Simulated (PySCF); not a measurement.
Gas-phase reaction: Na₂Br₂ ⇌ 2 NaBr

Energies from PySCF (xtb for GFN2), thermal terms from the rigid-rotor harmonic-oscillator model, ideal gas at 1 bar. † marks an energy on the PBE0/def2-TZVP geometry and frequencies; other levels use their own. CCSD(T) freezes the core. 6-31G* has spherical d functions here. All species are closed-shell singlets. B3LYP is the form with VWN-RPA correlation. For Na the outer core is correlated in a valence basis, which is rough. Br: all electrons, no relativistic terms. CCSD(T) isn't extrapolated to the basis-set limit.

| level | ΔH°(298 K), kJ |
|---|---|
| B3LYP/def2-TZVP† | … |
| CCSD(T)/def2-SVP† | 209 |
| CCSD(T)/def2-TZVPP† | 192 |
| GFN2-xTB | 132 |
| HF/6-31G* | 184 |
| PBE/def2-SVP | … |
| PBE0/def2-QZVP† | 183 |
| PBE0/def2-TZVP | 184 |
| r2SCAN/def2-TZVP† | … |
| LDA/def2-TZVP† | … |
| ωB97X-V/def2-TZVP† | 191 |

Question: Fill in the missing entries.

Answer: 
- B3LYP/def2-TZVP†, ΔH°(298 K), kJ: 177
- PBE/def2-SVP, ΔH°(298 K), kJ: 197
- r2SCAN/def2-TZVP†, ΔH°(298 K), kJ: 189
- LDA/def2-TZVP†, ΔH°(298 K), kJ: 195
